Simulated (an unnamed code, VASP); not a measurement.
# InSb in two plane-wave programs, part 2 of 2

One calculation is typed for both programs; each brings its own data sets and cutoff. How far apart do they land?

VASP 6.6.1 and the unnamed code.

So far: The starting structure; the unnamed code: zone-centre phonons, PBE; VASP: zone-centre phonons, PBE; Comparison.

### 5. VASP: zone-centre phonons, r2SCAN

Level of this step: r2SCAN; plane waves and PAW (Sb, In_d) (VASP).

Second derivatives magnify differences that forces hide, and they need a tight electronic threshold. The cell compared in this pair holds 70.50 Å³, against 73.01 Å³ for the pair before.

INCAR reads:

```
SYSTEM = InSb
PREC = Accurate
ENCUT = 450
EDIFF = 1E-08
NELM = 100
ISMEAR = 1
SIGMA = 0.15
LREAL = .FALSE.
ALGO = Normal
METAGGA = R2SCAN
LASPH = .TRUE.
NBANDS = 15
LORBIT = 11
LWAVE = .FALSE.
LCHARG = .FALSE.
KPAR = 4
IBRION = 6
NFREE = 2
POTIM = 0.015
NSW = 1
ISIF = 2
```

POSCAR reads:

```
InSb
1.0
    0.0000000000      3.2788258897      3.2788258897
    3.2788258897      0.0000000000      3.2788258897
    3.2788258897      3.2788258897      0.0000000000
Sb In
1 1
Direct
    0.7500000000      0.7500000000      0.7500000000
    0.0000000000      0.0000000000      0.0000000000
```

KPOINTS reads:

```
Automatic mesh
0
Gamma
12 12 12
0 0 0
```

The projector-augmented-wave data sets are Sb and In_d (PBE family, release 64).

Command:

```sh
$ mpirun -np 4 vasp_std
```

Numbers of over 12 decimals in the logs are rounded to 6 here.

The log of the run:

```text
[banner, memory and clock lines left out]
running    4 mpi-ranks, on    1 nodes
[...]
|                                                                             |
|               ----> ADVICE to this user running VASP <----                  |
|                                                                             |
|     You enforced a specific xc type in the INCAR file but a different       |
|     [... a line on the potential file left out ...]
|     I HOPE YOU KNOW WHAT YOU ARE DOING!                                     |
|                                                                             |

 LDA part: xc-table for (None), standard interpolation
 POSCAR, INCAR and KPOINTS ok, starting setup
[...]
entering main loop
       N       E                     dE             d eps       ncg     rms          rms(c)
DAV:   1     0.653012330105E+02    0.65301E+02   -0.75280E+03  2160   0.109E+03
DAV:   2    -0.448183092658E+02   -0.11012E+03   -0.10696E+03  2419   0.277E+02
DAV:   3    -0.516636515860E+02   -0.68453E+01   -0.68235E+01  2713   0.756E+01
DAV:   4    -0.518578509222E+02   -0.19420E+00   -0.19415E+00  2781   0.148E+01
[...]
DAV:  15    -0.487679441477E+02   -0.12966E-06   -0.55095E-08  2818   0.442E-03    0.304E-04
DAV:  16    -0.487679441666E+02   -0.18831E-07   -0.34944E-09  1598   0.766E-04    0.871E-05
DAV:  17    -0.487679441694E+02   -0.28517E-08   -0.83882E-10  1290   0.293E-04
   1 F= -.48767944E+02 E0= -.48768003E+02  d E =0.176154E-03
[... from here on, the cycles between the ionic steps are left out ...]
   2 F= -.48767211E+02 E0= -.48767271E+02  d E =0.179666E-03
   3 F= -.48767210E+02 E0= -.48767270E+02  d E =0.179666E-03
   4 F= -.48767207E+02 E0= -.48767267E+02  d E =0.179721E-03
   5 F= -.48767207E+02 E0= -.48767267E+02  d E =0.179662E-03
 Finite differences progress:
  Degree of freedom:   2/  2
  Displacement:        2/  2
  Total:               4/  4
```

Hardware: 4 MPI ranks of AMD EPYC 9R45 (Zen 5), shared host.

From OUTCAR (step 5):

```text
  Total        0.0001595      0.0010709      0.0010709      0.0000000      0.1055546      0.0000000
  in kB        0.0036238      0.0243371      0.0243371      0.0000000      2.3988479      0.0000000
  external PRESSURE =       0.0174327 kB  Pullay stress =       0.0000000 kB

 POSITION                                       TOTAL-FORCE (eV/Angst)
 -----------------------------------------------------------------------------------
      4.91824      4.91824      4.91824        -0.098071      0.000000      0.000000
     -0.01500      0.00000      0.00000         0.098071      0.000000      0.000000
 -----------------------------------------------------------------------------------
    total drift:                                0.000698      0.000002      0.000002

  FREE ENERGIE OF THE ION-ELECTRON SYSTEM (eV)
  ---------------------------------------------------
  free  energy   TOTEN  =       -48.7672074873 eV

  energy  without entropy=      -48.7673871489  energy(sigma->0) =      -48.76726737

[... 1 part as in an earlier step ...]

[... 2 further parts left out ...]
[key lines of the parts left out:]
E-fermi :   4.5772
```

### 6. The unnamed code: zone-centre phonons, r2SCAN

The same cell, functional, mesh and smearing now go to the unnamed code, which takes its cutoff from its data sets.

input.yaml reads:

```yaml
crystal:
  lattice:
    - [0.0, 3.2788258897, 3.2788258897]
    - [3.2788258897, 0.0, 3.2788258897]
    - [3.2788258897, 3.2788258897, 0.0]
  atoms:
    - { symbol: Sb, position: [0.75, 0.75, 0.75] }
    - { symbol: In, position: [0.0, 0.0, 0.0] }
hamiltonian:
  xc: r2scan
  pseudopotentials: { kind: paw }
kpoints:
  mp_grid: { grid: [12, 12, 12] }
scf:
  occupations: { method: methfessel_paxton, width: 0.15 }
phonons:
  method: dfpt
  qpoints: [[0, 0, 0]]
```

Command:

```sh
$ dft run input.yaml --threads 4 --pin off --max-ram 9216MiB --backend cpu --events-out ev --progress --plain --runs-dir out
```

The log of the run:

```text
[...]
Crystal: 2 atoms, lattice volume = 70.499 Å³
Basis set: ecut = 500 eV, 1807 PW (Γ), exchange–correlation on 180×180×180 points (125 copies of the dense FFT grid, shifted against one another)
Bands: 18, of which v1, the nominal top of the filled ones, is band 14 counted from 1 (13 counted from 0)
Symmetry: 24 space group operations
k-points: 280 of 1728 (irreducible under 4 space group operations, time reversal used)
[...]
k-point 2: bands = [... 10 lower, -3.8966, 4.3269, 6.4121, 6.4121, 7.9192, 10.4221, 10.4221, 10.7265]
  k-point 279: bands = [... 10 lower, -2.1582, 0.9513, 3.9271, 4.0699, 10.4399, 10.9834, 11.3222, 12.0325]
[...]
ASR residual: 3.966e-4 → 0.000e0 eV/Å²; symmetrization residual: 6.425e-5 eV/Å²
  ASR residual per site (eV/Å²): 3.46e-4 3.97e-4
  Γ frequencies (cm⁻¹): 0.00 0.00 0.00 172.47 172.47 172.47
[...]
--- Phonons (arbitrary-q DFPT): 1 explicit q-point ---
[...]
[key lines of the parts left out:]
SCF converged after 8 iterations
Free energy (F): -12111.441919 eV
Fermi energy:    6.766784 eV
```

Run time: 2.4 min. Hardware: 4 threads of Arm Neoverse V1, shared host; peak memory 2.7 GiB.

### 7. Differences

What differs besides the data sets and the points named for the pairs above, as far as they apply: VASP keeps PBE cores, the unnamed code makes them for the functional; the cutoff is 500 eV in the unnamed code and 450 eV in VASP; VASP uses finite displacements, the unnamed code perturbation theory. Total energies have different zeros and are not compared.

Compared:

```
          quantity  unnamed  VASP  difference
mode 4 to 6 (cm⁻¹)   172.5  173.9     -0.83 %
```

### 8. Outcome

| Item | Value |
| --- | --- |
| difference in mode 4 to 6 (zone-centre phonons, PBE) | -0.13 % |
| difference in mode 4 to 6 (zone-centre phonons, r2SCAN) | -0.83 % |

**Reading.** The difference in mode 4 to 6 is -0.83 % (zone-centre phonons, r2SCAN), within the 3 % picked in this series as the mark of a large difference. Differences of this kind measure data sets and numerical settings, not the functional's error against experiment.

[Lines on the potential files, build, host, timing and source positions are cut from VASP's logs without a mark.]

[Logs are printed without paths, hosts, clocks, repeated set-up lines and the standing remarks that a program may print on its own settings, such as how far it seeks lower states.]

[Hosts, paths, dates, database ids (printed as entryN), source tags and the programs' standing remarks are cut or masked in the printed files.]
